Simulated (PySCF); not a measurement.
Gas-phase reaction: 3 CHF + CH₃ ⇌ 2 CH₂CHF + F

Computed with PySCF and rigid-rotor harmonic-oscillator thermochemistry at 1 bar. † marks an energy on the PBE0/def2-TZVP geometry and frequencies; other levels use their own. MP2 and CCSD(T) freeze the core. Open shells (unrestricted): CH₃ (multiplicity 2), F (multiplicity 2, electronic degeneracy 6); the rest are closed-shell singlets. Spin-orbit splitting is ignored; it lowers the true energy and changes the entropy of F. B3LYP is the form with VWN-RPA correlation. CHF: computed as isolated molecules; such fragments, hydroxides, amides, oligomers or adducts are transient or little studied in the gas. MP2 isn't extrapolated to the basis-set limit; its ΔH°(298 K) is -849.0 kJ in def2-SVP and -833.0 kJ in def2-TZVPP. CCSD(T) isn't extrapolated to the basis-set limit; its ΔH°(298 K) is -799.2 kJ in def2-SVP and -780.8 kJ in def2-TZVPP. The harmonic model lacks anharmonicity and excited electronic states, which grow with temperature; levels with a mode under 35 cm⁻¹ are left out.

| level | ΔE electronic, kJ | ΔH°(298 K), kJ | ΔS°(298 K), J/K | ΔG°(1400 K), kJ |
|---|---|---|---|---|
| B3LYP/def2-TZVP† | -830 | -786 | -199 | -506 |
| CCSD(T)/def2-SVP† | -843 | -799 | -199 | -519 |
| MP2/def2-TZVPP† | -877 | -833 | -199 | -553 |
| PBE/def2-SVP | -871 | -828 | -200 | -549 |
| PBE/def2-TZVP† | -854 | -810 | -199 | -530 |
| LDA/def2-TZVP† | -930 | -886 | -199 | -606 |
| ωB97M-V/def2-TZVP† | -825 | -781 | -199 | -501 |
ΔH° is lowest at LDA/def2-TZVP† and highest at ωB97M-V/def2-TZVP†. No reference value is set beside these.
